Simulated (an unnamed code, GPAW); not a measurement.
# A Au chain with two B atoms in line: relaxation, then transmission at several levels

How well does a Au chain with two B atoms in line conduct once its atoms have relaxed, and how much do cheaper levels lose?

Main program and level: GPAW 26.7.0 and the unnamed code; unnamed-code plane waves; relaxation of the junction with the lead ends held; PAW set soft_1, in the first sound run; inputs show where later runs differ.

## 1. Starting point

The cell holds 14 atoms: 12 Au and 2 B. Cell: a = 9.000 Å, b = 9.000 Å, c = 34.210 Å, α = 90.0°, β = 90.0°, γ = 90.0°. Regions: left lead, 6 atoms (6 Au); channel, 2 atoms (2 B); right lead, 6 atoms (6 Au). Vacuum lies along a and b. The structure is stacked along c, and the current runs across the ab planes.

## 2. Relaxing the atoms

Transmission follows bond lengths closely, so the atoms between the held lead ends are relaxed first, from a slightly shaken start that lets symmetry break.

Contents of input.yaml:

```yaml
crystal:
  lattice:
    - [9.0, 0.0, 0.0]
    - [0.0, 9.0, 0.0]
    - [0.0, 0.0, 34.21]
  atoms:
    - { symbol: Au, position: [0.5, 0.5, 0.0380005846] }
    - { symbol: Au, position: [0.5, 0.5, 0.1140017539] }
    - { symbol: Au, position: [0.5, 0.5, 0.1900029231] }
    - { symbol: Au, position: [0.5, 0.5, 0.2660040924] }
    - { symbol: Au, position: [0.5023183992, 0.4967350861, 0.3406254104] }
    - { symbol: Au, position: [0.4902500981, 0.4988225595, 0.4191005025] }
    - { symbol: B, position: [0.5001102421, 0.5017061468, 0.4782431203] }
    - { symbol: B, position: [0.4970595138, 0.5088409557, 0.5218852018] }
    - { symbol: Au, position: [0.5012451769, 0.5091319361, 0.581893377] }
    - { symbol: Au, position: [0.5003809817, 0.4982937349, 0.6582880969] }
    - { symbol: Au, position: [0.5, 0.5, 0.7339959076] }
    - { symbol: Au, position: [0.5, 0.5, 0.8099970769] }
    - { symbol: Au, position: [0.5, 0.5, 0.8859982461] }
    - { symbol: Au, position: [0.5, 0.5, 0.9619994154] }
kpoints:
  mp_grid: { grid: [1, 1, 3] }
hamiltonian:
  xc: pbe
  pseudopotentials: { kind: paw, paw: { folder: soft_1 } }
scf:
  occupations: { method: fermi_dirac, width: 0.1 }
relax:
  f_tol: 0.03
  max_steps: 80
  constraints: [{ sites: [0, 1, 2, 3, 10, 11, 12, 13] }]
```

The run is started by

```console
dft run input.yaml --threads 4 --pin off --max-ram 8192MiB --backend cpu --events-out ev --progress --plain --runs-dir out
```

Numbers of over 12 decimals in the logs are rounded to 6 here.

Log:

```text
Engine: dft, aarch64-unknown-linux-gnu
Pseudopotentials: kind: paw
Pseudopotential: Au, paw, valence charge 19, recommended cutoff 420 eV (normal), soft_1/Au.paw
Pseudopotential: B, paw, valence charge 3, recommended cutoff 420 eV (normal), soft_1/B.paw
Functional definition: PBE
  parameter kappa = 0.804
  parameter beta = 0.066725
  exchange = pbe_x(kappa = kappa, mu = beta*pi^2/3)
  correlation = pbe_c(beta = beta)
Crystal: 14 atoms, lattice volume = 2771.010 Å³
Basis set: ecut = 420 eV, 54095 PW (Γ), exchange–correlation on 128×128×480 points (8 copies of the dense FFT grid, shifted against one another)
Bands: 141, of which v1, the nominal top of the filled ones, is band 117 counted from 1 (116 counted from 0)
Symmetry: 1 space group operations
Space group: P1 (ITA 1), of the structure as read, at distance tolerance 1.4e-4 Å
k-points: 2 of 3 (time reversal used)
Non-local potential: Au, projectors of the file, l = 0: 3, l = 1: 2, l = 2: 2, l = 3: 1
Non-local potential: B, projectors of the file, l = 0: 2, l = 1: 2, l = 2: 1
PAW form: soft (Blöchl's): semilocal exchange-correlation on the pseudo side does not see the compensation charge
PAW one-centre angular grid: Au, 590 points (default); XC on 64 Gauss nodes
PAW one-centre angular grid: B, 110 points (default); XC on 64 Gauss nodes
Initial density: superposition of atomic densities (neutral atoms: chi_scale 0, normalization atom)
Initial wavefunctions: pseudopotential atomic-orbital guess
Functional: x = pbe(κ = 0.804, μ = 0.219515), c = pbe(β = 0.066725)
SCF iter   1: F=—  HF=-158109.846719 eV  |F-HF|=—  |Δ(HF+E_count)|=         —  Δρ=2.60e-2  dr2=6.36e1  ethr=3.10e-3  ⟨swp⟩=7.0  Hψ=1081  notcnv=0  defer=6
preconditioner: auto → LDOS  [metal: Δε(μ)=0.045 eV  Ē_g=5.413 eV  σ=0.100 eV  W_gap=0.11  n_scr=286 (ndim 8)  ℏωp=8.3 eV  f_vac=0.785  D(μ)=26.55/eV (n_scr^D=102)  β→1.0]
SCF iter   2: F=—  HF=-158105.673719 eV  |F-HF|=—  |Δ(HF+E_count)|=    4.17e0  Δρ=1.13e-2  dr2=1.61e1  ethr=3.10e-3  ⟨swp⟩=3.0  Hψ=576  notcnv=0  defer=24
SCF iter   3: F=—  HF=-158104.882839 eV  |F-HF|=—  |Δ(HF+E_count)|=   7.91e-1  Δρ=3.30e-3  dr2=1.41e0  ethr=3.10e-3  ⟨swp⟩=3.0  Hψ=569  notcnv=0  defer=24
SCF iter   4: F=—  HF=-158104.820705 eV  |F-HF|=—  |Δ(HF+E_count)|=   6.21e-2  Δρ=1.99e-3  dr2=3.02e-1  ethr=6.02e-4  ⟨swp⟩=2.5  Hψ=562  notcnv=0  defer=24
SCF iter   5: F=—  HF=-158104.789540 eV  |F-HF|=—  |Δ(HF+E_count)|=   3.12e-2  Δρ=1.13e-3  dr2=1.97e-1  ethr=1.29e-4  ⟨swp⟩=2.0  Hψ=486  notcnv=0  defer=24
SCF iter   6: F=—  HF=-158104.784560 eV  |F-HF|=—  |Δ(HF+E_count)|=   4.98e-3  Δρ=6.46e-4  dr2=9.33e-2  ethr=8.44e-5  ⟨swp⟩=1.0  Hψ=326  notcnv=0  defer=24
SCF iter   7: F=—  HF=-158104.784973 eV  |F-HF|=—  |Δ(HF+E_count)|=   4.14e-4  Δρ=2.42e-4  dr2=3.60e-3  ethr=3.99e-5  ⟨swp⟩=1.0  Hψ=258  notcnv=0  defer=24
SCF iter   8: F=—  HF=-158104.785179 eV  |F-HF|=—  |Δ(HF+E_count)|=   2.05e-4  Δρ=7.08e-5  dr2=1.43e-3  ethr=1.54e-6  ⟨swp⟩=2.0  Hψ=400  notcnv=0  defer=24
SCF iter   9: F=—  HF=-158104.785266 eV  |F-HF|=—  |Δ(HF+E_count)|=   8.71e-5  Δρ=3.37e-5  dr2=1.13e-4  ethr=6.09e-7  ⟨swp⟩=1.0  Hψ=258  notcnv=0  defer=24
SCF iter  10: F=—  HF=-158104.785290 eV  |F-HF|=—  |Δ(HF+E_count)|=   2.41e-5  Δρ=3.05e-5  dr2=1.61e-4  ethr=4.82e-8  ⟨swp⟩=2.0  Hψ=403  notcnv=0  defer=24
SCF iter  11: F=-158104.785278 eV  HF=-158104.785293 eV  |F-HF|=1.50e-5  |Δ(HF+E_count)|=   3.21e-6  Δρ=1.29e-5  dr2=1.99e-5  ethr=9.62e-9  ⟨swp⟩=3.0  Hψ=914  notcnv=0
SCF 1 converged in 11 iterations: F = -158104.785278 eV  dr2 = 1.99e-5
  greatest PAW one-centre occupation: 1.000 electrons in one spin orbital (limit 2), on the Au atom at site 8 (counted from 0), in its partial waves of l = 0
relax step   1: F+E_penalty+E_count = -158104.78527796 eV  Δ(F+E_penalty+E_count) = +0.000e0 eV  max|allowed force component| = 5.641e0 eV/Å  Δτ_max = 0.0000 Å  (11 SCF iters, dr2 threshold 2.25e-5 eV, accepted)
Initial density: handed on by an earlier stage of this run
Initial wavefunctions: those handed on with the density
iter 1 solved again at ethr=2.05e-3 eV; its pass at ethr=3.10e-3 eV (dr2=4.80e0 eV) is discarded
SCF iter   1: F=—  HF=-158105.506285 eV  |F-HF|=—  |Δ(HF+E_count)|=         —  Δρ=4.53e-3  dr2=4.41e0  ethr=2.05e-3  ⟨swp⟩=1.0  Hψ=922  notcnv=0  defer=24
preconditioner: auto → LDOS  [insulator: Δε(μ)=0.364 eV  Ē_g=5.871 eV  σ=0.100 eV  W_gap=0.70  n_scr=286 (ndim 8)  ℏωp=8.3 eV  f_vac=0.790  D(μ)=7.27/eV (n_scr^D=6)  ε∞_Penn≈3.0  β→1.0]
SCF iter   2: F=—  HF=-158105.762448 eV  |F-HF|=—  |Δ(HF+E_count)|=   2.56e-1  Δρ=1.03e-2  dr2=3.26e1  ethr=1.88e-3  ⟨swp⟩=3.0  Hψ=432  notcnv=0  defer=24  recentre
SCF iter   3: F=—  HF=-158105.366126 eV  |F-HF|=—  |Δ(HF+E_count)|=   3.96e-1  Δρ=2.89e-3  dr2=2.32e0  ethr=1.88e-3  ⟨swp⟩=3.0  Hψ=352  notcnv=0  defer=24
SCF iter   4: F=—  HF=-158105.301269 eV  |F-HF|=—  |Δ(HF+E_count)|=   6.49e-2  Δρ=7.50e-4  dr2=9.98e-2  ethr=9.94e-4  ⟨swp⟩=1.0  Hψ=258  notcnv=0  defer=24
SCF iter   5: F=—  HF=-158105.296538 eV  |F-HF|=—  |Δ(HF+E_count)|=   4.73e-3  Δρ=2.04e-4  dr2=4.92e-3  ethr=4.27e-5  ⟨swp⟩=2.0  Hψ=418  notcnv=0  defer=24
SCF iter   6: F=—  HF=-158105.296562 eV  |F-HF|=—  |Δ(HF+E_count)|=   2.36e-5  Δρ=1.03e-4  dr2=6.62e-4  ethr=2.10e-6  ⟨swp⟩=2.0  Hψ=401  notcnv=0  defer=24
SCF iter   7: F=—  HF=-158105.296587 eV  |F-HF|=—  |Δ(HF+E_count)|=   2.45e-5  Δρ=8.04e-5  dr2=6.35e-4  ethr=2.83e-7  ⟨swp⟩=2.0  Hψ=400  notcnv=0  defer=24
SCF iter   8: F=—  HF=-158105.296589 eV  |F-HF|=—  |Δ(HF+E_count)|=   2.66e-6  Δρ=5.04e-5  dr2=1.81e-4  ethr=2.71e-7  ⟨swp⟩=2.0  Hψ=400  notcnv=0  defer=24
SCF iter   9: F=-158105.296575 eV  HF=-158105.296591 eV  |F-HF|=1.58e-5  |Δ(HF+E_count)|=   1.71e-6  Δρ=2.85e-5  dr2=4.87e-5  ethr=4.27e-8  ⟨swp⟩=3.0  Hψ=1032  notcnv=0
SCF 2 converged in 9 iterations: F = -158105.296575 eV  dr2 = 4.87e-5
  greatest PAW one-centre occupation: 1.000 electrons in one spin orbital (limit 2), on the Au atom at site 5 (counted from 0), in its partial waves of l = 0
relax step   2: F+E_penalty+E_count = -158105.29657505 eV  Δ(F+E_penalty+E_count) = -5.113e-1 eV  max|allowed force component| = 2.043e0 eV/Å  Δτ_max = 0.1515 Å  (9 SCF iters, dr2 threshold 1.00e-4 eV, accepted)
iter 1 solved again at ethr=1.32e-3 eV; its pass at ethr=3.10e-3 eV (dr2=3.08e0 eV) is discarded
SCF iter   1: F=—  HF=-158105.569390 eV  |F-HF|=—  |Δ(HF+E_count)|=         —  Δρ=3.61e-3  dr2=2.90e0  ethr=1.32e-3  ⟨swp⟩=1.0  Hψ=916  notcnv=0  defer=24
preconditioner: auto → LDOS  [insulator: Δε(μ)=0.358 eV  Ē_g=5.862 eV  σ=0.100 eV  W_gap=0.69  n_scr=286 (ndim 8)  ℏωp=8.3 eV  f_vac=0.789  D(μ)=8.46/eV (n_scr^D=20)  ε∞_Penn≈3.0  β→1.0]
SCF iter   2: F=—  HF=-158105.537115 eV  |F-HF|=—  |Δ(HF+E_count)|=   3.23e-2  Δρ=3.80e-3  dr2=4.11e0  ethr=1.24e-3  ⟨swp⟩=3.0  Hψ=372  notcnv=0  defer=24
SCF iter   3: F=—  HF=-158105.439612 eV  |F-HF|=—  |Δ(HF+E_count)|=   9.75e-2  Δρ=8.27e-4  dr2=1.85e-1  ethr=1.24e-3  ⟨swp⟩=2.0  Hψ=329  notcnv=0  defer=24
SCF iter   4: F=—  HF=-158105.436718 eV  |F-HF|=—  |Δ(HF+E_count)|=   2.89e-3  Δρ=2.72e-4  dr2=1.15e-2  ethr=7.92e-5  ⟨swp⟩=2.0  Hψ=286  notcnv=0  defer=24
SCF iter   5: F=—  HF=-158105.436475 eV  |F-HF|=—  |Δ(HF+E_count)|=   2.43e-4  Δρ=7.99e-5  dr2=3.90e-4  ethr=4.91e-6  ⟨swp⟩=2.0  Hψ=368  notcnv=0  defer=24
SCF iter   6: F=—  HF=-158105.436565 eV  |F-HF|=—  |Δ(HF+E_count)|=   9.00e-5  Δρ=4.95e-5  dr2=1.72e-4  ethr=1.67e-7  ⟨swp⟩=2.0  Hψ=431  notcnv=0  defer=24
SCF iter   7: F=-158105.436542 eV  HF=-158105.436561 eV  |F-HF|=1.85e-5  |Δ(HF+E_count)|=   3.78e-6  Δρ=2.33e-5  dr2=3.52e-5  ethr=4.27e-8  ⟨swp⟩=3.0  Hψ=1044  notcnv=0
SCF 3 converged in 7 iterations: F = -158105.436542 eV  dr2 = 3.52e-5
relax step   3: F+E_penalty+E_count = -158105.43654245 eV  Δ(F+E_penalty+E_count) = -1.400e-1 eV  max|allowed force component| = 3.323e-1 eV/Å  Δτ_max = 0.1926 Å  (7 SCF iters, dr2 threshold 1.00e-4 eV, accepted)
[...]
relax step   4: F+E_penalty+E_count = -158105.49920961 eV  Δ(F+E_penalty+E_count) = -6.267e-2 eV  max|allowed force component| = 3.982e-1 eV/Å  Δτ_max = 0.1934 Å  (8 SCF iters, dr2 threshold 6.90e-6 eV, accepted)
[...]
relax step   5: F+E_penalty+E_count = -158105.51703299 eV  Δ(F+E_penalty+E_count) = -1.782e-2 eV  max|allowed force component| = 1.412e-1 eV/Å  Δτ_max = 0.2000 Å  (8 SCF iters, dr2 threshold 9.91e-6 eV, accepted)
[...]
relax step   6: F+E_penalty+E_count = -158105.52563160 eV  Δ(F+E_penalty+E_count) = -8.599e-3 eV  max|allowed force component| = 4.455e-2 eV/Å  Δτ_max = 0.0784 Å  (8 SCF iters, dr2 threshold 2.51e-6 eV, accepted)
[...]
relax step   7: F+E_penalty+E_count = -158105.52684677 eV  Δ(F+E_penalty+E_count) = -1.215e-3 eV  max|allowed force component| = 9.841e-3 eV/Å  Δτ_max = 0.0442 Å  (10 SCF iters, accepted)
SCF iter   1: F=—  HF=-158105.536667 eV  |F-HF|=—  |Δ(HF+E_count)|=         —  Δρ=1.24e-3  dr2=3.72e-2  ethr=2.51e-4  ⟨swp⟩=5.0  Hψ=593  notcnv=0  defer=28
preconditioner: auto → LDOS  [insulator: Δε(μ)=0.262 eV  Ē_g=5.781 eV  σ=0.100 eV  W_gap=0.56  n_scr=286 (ndim 8)  ℏωp=8.3 eV  f_vac=0.788  D(μ)=14.93/eV (n_scr^D=38)  ε∞_Penn≈3.1  β→1.0]
SCF iter   2: F=—  HF=-158105.537077 eV  |F-HF|=—  |Δ(HF+E_count)|=   4.10e-4  Δρ=8.08e-4  dr2=3.47e-2  ethr=1.59e-5  ⟨swp⟩=3.0  Hψ=542  notcnv=0  defer=28
SCF iter   3: F=—  HF=-158105.526635 eV  |F-HF|=—  |Δ(HF+E_count)|=   1.04e-2  Δρ=1.40e-4  dr2=7.24e-4  ethr=1.48e-5  ⟨swp⟩=2.0  Hψ=457  notcnv=0  defer=28
SCF iter   4: F=—  HF=-158105.526634 eV  |F-HF|=—  |Δ(HF+E_count)|=   1.13e-6  Δρ=3.92e-5  dr2=6.48e-5  ethr=3.09e-7  ⟨swp⟩=3.0  Hψ=475  notcnv=0  defer=28
SCF iter   5: F=—  HF=-158105.527332 eV  |F-HF|=—  |Δ(HF+E_count)|=   6.98e-4  Δρ=1.39e-5  dr2=7.74e-6  ethr=2.77e-8  ⟨swp⟩=3.0  Hψ=403  notcnv=0  defer=28
SCF iter   6: F=—  HF=-158105.527335 eV  |F-HF|=—  |Δ(HF+E_count)|=   2.87e-6  Δρ=4.15e-6  dr2=6.74e-7  ethr=3.31e-9  ⟨swp⟩=2.0  Hψ=397  notcnv=0  defer=28
SCF iter   7: F=—  HF=-158105.527336 eV  |F-HF|=—  |Δ(HF+E_count)|=   1.09e-6  Δρ=2.06e-6  dr2=2.35e-7  ethr=4.27e-11  ⟨swp⟩=5.0  Hψ=1043  notcnv=0
SCF iter   8: F=-158105.527336 eV  HF=-158105.527336 eV  |F-HF|=3.04e-8  |Δ(HF+E_count)|=   1.81e-8  Δρ=9.91e-7  dr2=6.84e-8  ethr=4.27e-11  ⟨swp⟩=4.5  Hψ=958  notcnv=0
SCF 8 converged in 8 iterations: F = -158105.527336 eV  dr2 = 6.84e-8
relax step   8: F+E_penalty+E_count = -158105.52733567 eV  Δ(F+E_penalty+E_count) = -4.889e-4 eV  max|allowed force component| = 1.425e-2 eV/Å  Δτ_max = 0.0751 Å  (8 SCF iters, accepted)
SCF converged after 8 iterations
Free energy (F): -158105.527336 eV
Harris-Foulkes:  -158105.527336 eV  (|F-HF|=3.04e-8)
Internal energy: -158104.996413 eV  (E = F + TS)
E sigma→0 (E₀):  -158105.261874 eV
Entropy (-TS):   -0.530923 eV (-37.923 meV/atom)
Fermi energy:    -4.107676 eV
--- Per-component energies (eV) ---
  E_band       = -7656.767135
  E_kinetic    = 7024.102011
  E_local      = -77119.215706  (includes V_loc(G=0)·N_el)
  E_nonlocal   = 1199.739620
  E_hartree    = 34597.856110
  E_xc         = -2619.252352
  E_vxc        = -3170.257101  (∫ρ·V_xc dr)
  E_paw        = -116947.767344  (= ΣΔE_a)
  E_vpaw       = -4786.870563  (= ΣTr[D̂ρ^β])
  E_aug_tail   = 0.019536  (compensation charges beyond the density's cutoff)
  E_ewald      = -4240.478288
  E_smearing   = -0.530923  (= −TS)
  E_closure    = -0.000000  (closes the sum)
  Σ components = -158105.527336   (vs F -158105.527336, Δ=0.00e0)
--- Forces (eV/Å), atoms counted from 1 ---
  atom   1  Au    -0.00384571     0.00096735     0.08423525
  atom   2  Au     0.00329027     0.00128617    -0.12382614
  atom   3  Au     0.05129951     0.01020287     0.13806321
  atom   4  Au    -0.05160083    -0.01967092     0.54047406
  atom   5  Au    -0.01424551    -0.00149927     0.00109293
  atom   6  Au     0.00863590     0.00086437    -0.00161850
  atom   7  B     -0.00742176    -0.00042753     0.00728193
  atom   8  B      0.00499219     0.00312023    -0.00635550
  atom   9  Au    -0.00505347    -0.00385064     0.00100910
  atom  10  Au     0.00586822     0.01069366    -0.00465340
  atom  11  Au     0.03979455     0.03982715    -0.53741881
  atom  12  Au    -0.02975374    -0.04292058    -0.13792758
  atom  13  Au    -0.00259261    -0.00246059     0.12387987
  atom  14  Au     0.00061078     0.00393716    -0.08425571
  max |Σ_I F_I| component: 6.94e-5 eV/Å
--- Relaxed structure (8 steps of the walk, 8 accepted, 0 SCFs on fresh bases) ---
  F+E_penalty+E_count = -158105.52733567 eV   max|allowed force component| = 1.425e-2 eV/Å
  atoms:
    - { symbol: Au, position: [0.5, 0.5, 0.038001] }
    - { symbol: Au, position: [0.5, 0.5, 0.114002] }
    - { symbol: Au, position: [0.5, 0.5, 0.190003] }
    - { symbol: Au, position: [0.5, 0.5, 0.266004] }
    - { symbol: Au, position: [0.570655, 0.518026, 0.343095] }
    - { symbol: Au, position: [0.497092, 0.493459, 0.418976] }
    - { symbol: B, position: [0.497426, 0.491327, 0.475568] }
    - { symbol: B, position: [0.509003, 0.498773, 0.524434] }
    - { symbol: Au, position: [0.507314, 0.499686, 0.581029] }
    - { symbol: Au, position: [0.455157, 0.442561, 0.656928] }
    - { symbol: Au, position: [0.5, 0.5, 0.733996] }
    - { symbol: Au, position: [0.5, 0.5, 0.809997] }
    - { symbol: Au, position: [0.5, 0.5, 0.885998] }
    - { symbol: Au, position: [0.5, 0.5, 0.961999] }
```

The job ended after 2.9 min (4 threads of Arm Neoverse V1, shared host; peak memory 3.3 GiB; 11 min of CPU time).

Step by step:

```
step  energy less that of the first step (eV)  largest force component (eV/Å)
   1                                   0.0000                          5.6412
   2                                  -0.5113                          2.0428
   3                                  -0.6513                          0.3323
   4                                  -0.7139                          0.3982
   5                                  -0.7318                          0.1412
   6                                  -0.7404                          0.0446
   7                                  -0.7416                          0.0098
   8                                  -0.7421                          0.0142
```

The atoms that moved most (Å):

```
atom      dx      dy      dz  length
 Au5   0.615   0.192   0.084   0.650
Au10  -0.407  -0.502  -0.047   0.648
  B8   0.107  -0.091   0.087   0.165
  B7  -0.024  -0.093  -0.092   0.133
 Au9   0.055  -0.085  -0.030   0.105
 Au6   0.062  -0.048  -0.004   0.078
```

This step gave:

| Quantity | Value |
| --- | --- |
| free energy | -158105.5273 eV |
| smearing term TS | 0.5309 eV |
| symmetry operations | 1 |

The relaxation lowered the energy of the cell by 0.742 eV.

(Continued in part 2 of 4.)

[Logs are printed without paths, hosts, clocks, repeated set-up lines and the standing remarks that a program may print on its own settings, such as how far it seeks lower states.]

[Hosts, paths, dates, database ids (printed as entryN), source tags and the programs' standing remarks are cut or masked in the printed files.]
